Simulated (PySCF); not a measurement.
These are PBE-D3(BJ)/def2-TZVPD // CAM-B3LYP-D3(BJ)/def2-TZVPD (PySCF 2.14.0) values and carry that method's errors. All species are isolated molecules in the gas phase. One relaxed conformer stands for a flexible species; it need not be the lowest. 

Reference species (SMILES): `CC(C)[SiH2][O-]` (C–C–Si–O torsion 62°) (charge -1, multiplicity 1).

```json
{
 "HOMO": "-0.10 eV"
}
```

Changed species: `[O-][SiH2]I` (X = iodo, proton removed; the reference has X = isopropyl, proton removed).

Q: Give the shifts of the HOMO.

A: the HOMO falls by 1.01 eV, to -1.11 eV.
